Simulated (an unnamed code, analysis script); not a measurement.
# Calculated records

```xyz
1
Lattice="2.603 0.000 0.000 -1.302 2.254 0.000 0.000 0.000 14.000" Properties=species:S:1:pos:R:3 subject="Magnetovolume effects in a free-standing triangular Rh monolayer, spacing 2.603 Å" method="PBE, PAW set soft_1; collinear runs of a cell scaled along its periodic directions, from three starts (and 3 further levels or steps)" program="unnamed code and analysis script 1" settings_of_one_run="cutoff 420 eV, 26×26×1 k-mesh, Fermi-Dirac occupations, smearing width 0.05 eV, starting moments 1 μB" notes="The program’s warnings: stress SCF threshold loose. Both magnetic starts, which share one pattern of signs, end on one state at every size; other orders were not tried. Without spin the lowest energy lies at 0.94, under the magnetic state’s 1: moments expand the cell. The cell’s shape and the atoms were not relaxed." lowest_run="factor 1, initial moments" largest_moment_initial_start="0.182 μB at 0.8 to 1.53 μB at 1.36" gain_by_magnetism="0.7 to 198.6 meV/atom"
Rh    0.000    0.000    7.000
```

Measured cost of this study's runs, whether or not they are used above (unnamed code, Rh, 1 atom, cutoff 420 eV), on shared hosts:

| run | level | k-mesh | hardware | runs | wall time |
| --- | --- | --- | --- | --- | --- |
| SCF | PBE, spin-polarised | 19×19×1 | 2 threads of Arm Neoverse V1 | 1 | 4.6 s |
| SCF, from a saved state | PBE, spin-polarised | 24×24×1 | 2 threads of Arm Neoverse V1 | 1 | 3.6 s |
| SCF | PBE, spin-polarised | 26×26×1 | 1 thread of Arm Neoverse V1 | 16 | 8.2 to 18 s each |
| SCF | PBE | 26×26×1 | 1 thread of Arm Neoverse V1 | 8 | 3.2 to 5.1 s each |

Each time is that of one step. Some steps read the files of earlier runs, which need not all be listed here.

[Logs and program files are shortened in this print: banners, set-up blocks, solver, clock and traceback lines can be left out without a mark of their own.]

[Logs are printed without paths, hosts, clocks, repeated set-up lines and the standing remarks that a program may print on its own settings, such as how far it seeks lower states.]

[Hosts, paths, dates, database ids (printed as entryN), source tags and the programs' standing remarks are cut or masked in the printed files.]
